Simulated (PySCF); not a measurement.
Gas-phase reaction: HCN + 2 C₂H₅ ⇌ CH₃NH₂ + 2 C₂H₃ (vinyl)

Computed with PySCF and rigid-rotor harmonic-oscillator thermochemistry at 1 bar. † marks an energy on the PBE0/def2-TZVP geometry and frequencies; other levels use their own. 6-31G* has spherical d functions here. Open shells (unrestricted): C₂H₅ (multiplicity 2), C₂H₃ (vinyl) (multiplicity 2); the rest are closed-shell singlets. B3LYP is the form with VWN-RPA correlation.

B3LYP/def2-TZVP† gives ΔH°(298 K) = 198 kJ.

### Question
What do PBE/def2-SVP, PBE0/def2-QZVP†, B3LYP/6-31G* give?

### Answer
PBE/def2-SVP: 199 kJ; PBE0/def2-QZVP†: 192 kJ; B3LYP/6-31G*: 220 kJ. For scale, ΔH°(298 K) is 198 kJ at this level, 205 kJ at ωB97M-V/def2-TZVP†, and runs from 163 to 220 kJ over the 14 levels computed.
